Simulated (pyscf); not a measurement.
Single points on ωB97X-D3(BJ)/def2-SVP structures (PySCF, gas phase). Correlated levels are frozen-core, on RHF or UHF. ΔMP2 is the change of the MP2 total energy from the triple- to the quadruple-zeta basis.

Problem. How much does it cost (ΔH, 298 K, CCSD(T)/def2-TZVPP + ΔMP2(QZVPP)) to split H₃C–Mg–SH at its Mg–S bond into [H₃C–Mg]• + SH•?

Solution. Mg–S to [H₃C–Mg]• + SH•: 3.76 eV. The radicals are drawn with the spin at the cut bond; how far it spreads was not checked. Other isomers of [H₃C–Mg]• were not searched in full and may lie lower. The CCSD(T) − MP2 part came from the unnamed code, without density fitting, on the same reference. The frozen core leaves the outer d or s,p core shells of the metals and heavy elements correlated in the MP2 and CC values, and def2-TZVPP describes them poorly, which can shift differences by a few kcal/mol. Left out: the spin-orbit lowering of SH.
